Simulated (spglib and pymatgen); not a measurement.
## BaPbO3: a form to analyse

Space group I4/mcm (No. 140); a = 6.038 Å, b = 6.038 Å, c = 8.724 Å, α = 90.00°, β = 90.00°, γ = 90.00°

```json
[
 {"atom": "Ba", "site": "4b", "symmetry": "-42m", "x": "0.0000", "y": "0.5000", "z": "0.2500"},
 {"atom": "Pb", "site": "4c", "symmetry": "4/m..", "x": "0.0000", "y": "0.0000", "z": "0.0000"},
 {"atom": "O", "site": "8h", "symmetry": "m.2m", "x": "0.2964", "y": "0.2036", "z": "0.0000"},
 {"atom": "O", "site": "4a", "symmetry": "422", "x": "0.0000", "y": "0.0000", "z": "0.2500"}
]
```

Q: With the formal charges Ba +2, Pb +4, O -2, give the electrostatic site potentials and the Ewald energy per formula unit.

A: Ewald energy -164.89 eV per BaPbO3 (-15910 kJ/mol). Potentials: Ba (4b) -18.49 V, Pb (4c) -40.85 V, O (8h) 21.58 V, O (4a) 21.55 V (zero of potential: the cell average). This is the point-charge term alone, without repulsion, polarisation or covalency.

Structure: Materials Project mp-20991, relaxed with DFT. Worked out with spglib and pymatgen to 0.01 Å.
